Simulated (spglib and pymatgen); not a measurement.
Film: LaInNi, P-62m (No. 189), a = b = 7.5279 Å, c = 4.0980 Å, α = β = 90.00°, γ = 120.00°.

Substrate: GaN, P6₃mc (No. 186), a = b = 3.1889 Å, c = 5.1924 Å, α = β = 90.00°, γ = 120.00°; face (001).

Q: Find a small coincidence cell for low-index faces of LaInNi on GaN (001), and its misfit.

A: One answer among several that fit: lattice matching after Zur and McGill, cells up to 250 Å², about 3 % in length and 1 % in angle, strain as put on the film; geometry alone, chemistry at the interface ignored.

| film face | film meshes | substrate meshes | area (Å²) | side 1 (Å) | side 2 (Å) | angle (°) | strain 1 (%) | strain 2 (%) |
|---|---|---|---|---|---|---|---|---|
| (001) | 3 | 16 | 140.9 | 12.76 | 12.76 | 60.0 | -2.2 | -2.2 |
| (100) | 4 | 14 | 123.3 | 8.44 | 14.61 | 90.0 | +2.9 | -2.9 |
| (110) | 4 | 24 | 211.4 | 12.76 | 16.57 | 90.0 | -2.2 | +1.1 |
| (101) | 3 | 20 | 176.1 | 8.44 | 20.91 | 86.7 | -1.6 | +2.8 |

GaN: Coordinates from mp-804 of the Materials Project (computed, not measured).

The structure is the DFT-relaxed one (GGA, GGA+U or r2SCAN) of Materials Project entry mp-1078593. Analysis: spglib and pymatgen, 0.01 Å.
